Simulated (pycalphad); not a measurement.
Source of the numbers: pycalphad with the COST 507 light-alloy database (1999); pressure 1 atm. The data set is of 1999 and partly superseded. Kinetics are ignored, which matters at the lower temperatures.

Molar enthalpy of Mg-1.59Al-4.02Cu (at.%) in equilibrium (SER reference):

| T (K) | H (kJ/mol) | phases |
|---|---|---|
| 1050 | 29.38 | liquid |
| 1010 | 28.02 | liquid |
| 970 | 26.65 | liquid |
| 930 | 25.29 | liquid |
| 910 | 24.61 | liquid |
| 890 | 23.95 | liquid |
| 850 | 18.98 | liquid + hcp |
| 810 | 16.11 | hcp + liquid |
| 770 | 12.18 | hcp + liquid + LAVES_C15 |
| 750 | 10.95 | hcp + LAVES_C15 + CUMG2 |
| 730 | 10.34 | hcp + LAVES_C15 + CUMG2 |
| 690 | 9.15 | hcp + LAVES_C15 + CUMG2 |
| 650 | 7.99 | hcp + LAVES_C15 + CUMG2 |
| 610 | 6.84 | hcp + LAVES_C15 + CUMG2 |
| 570 | 5.71 | hcp + LAVES_C15 + CUMG2 |
| 530 | 4.60 | hcp + LAVES_C15 + CUMG2 |
| 490 | 3.51 | hcp + LAVES_C15 + CUMG2 |
| 450 | 2.44 | hcp + LAVES_C15 + CUMG2 |
| 410 | 1.38 | hcp + LAVES_C15 + CUMG2 |
| 370 | 0.34 | hcp + LAVES_C15 + CUMG2 |

Cooling from 890 K to 750 K, across the freezing range, releases 13.0 kJ/mol, or 501 J/g. The slope is 33 J/(mol K) in the liquid and 30 J/(mol K) just below the solidus, where it includes any heat of precipitation. Liquidus 881 K, solidus 754 K. Changes were sought between steps of 20 K, so a narrower field can be missed.

Database names, with the compositions (at.%) that they take in these runs: LAVES_C15: Cu 43-47 Mg 33 Al 19-23; CUMG2: Mg 67 Cu 33.
